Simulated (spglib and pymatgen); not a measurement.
## Fe₅C₂: a form to analyse

This cell was written in a non-standard basis with a shifted origin.

```cif
data_C4Fe10
_chemical_formula_sum 'C4 Fe10'
_space_group_name_H-M_alt 'P 1'
_space_group_IT_number 1
_cell_length_a 6.22366
_cell_length_b 6.72401
_cell_length_c 11.60259
_cell_angle_alpha 84.386
_cell_angle_beta 158.770
_cell_angle_gamma 109.507
loop_
_space_group_symop_operation_xyz
  'x, y, z'
loop_
_atom_site_label
_atom_site_type_symbol
_atom_site_fract_x
_atom_site_fract_y
_atom_site_fract_z
_atom_site_occupancy
C1 C 0.66114 0.18088 0.78955 1
C2 C 0.40326 0.68088 0.66061 1
C3 C 0.97598 0.83830 0.22085 1
C4 C 0.71810 0.33830 0.09191 1
Fe1 Fe 0.82406 0.00959 0.75795 1
Fe2 Fe 0.52238 0.84260 0.20550 1
Fe3 Fe 0.64706 0.57020 0.95514 1
Fe4 Fe 0.73218 0.94898 0.92632 1
Fe5 Fe 0.85686 0.67658 0.67596 1
Fe6 Fe 0.55518 0.50959 0.12351 1
Fe7 Fe 0.97462 0.07020 0.61892 1
Fe8 Fe 0.19034 0.17658 0.34270 1
Fe9 Fe 0.40462 0.44898 0.26254 1
Fe10 Fe 0.18890 0.34260 0.53876 1
```

Task: Reduce this cell to its standard setting and name the space group.

Result: Monoclinic, point group 2/m, Pearson symbol mS28; the primitive cell holds 14 atoms. Sites, in one of the equivalent choices of origin:

Space group C2/c (No. 15); a = 11.6026 Å, b = 4.5073 Å, c = 4.9896 Å, α = 90.00°, β = 97.57°, γ = 90.00°

| atom | site | symmetry | x | y | z |
|---|---|---|---|---|---|
| Fe | 8f | 1 | 0.0984 | 0.0834 | 0.4170 |
| Fe | 8f | 1 | 0.2857 | 0.0819 | 0.1894 |
| Fe | 4e | 2 | 0.0000 | 0.5672 | 0.2500 |
| C | 8f | 1 | 0.1131 | 0.3145 | 0.0787 |

Coordinates from mp-2794 of the Materials Project (computed, not measured). (spglib and pymatgen; tolerance 0.01 Å.)
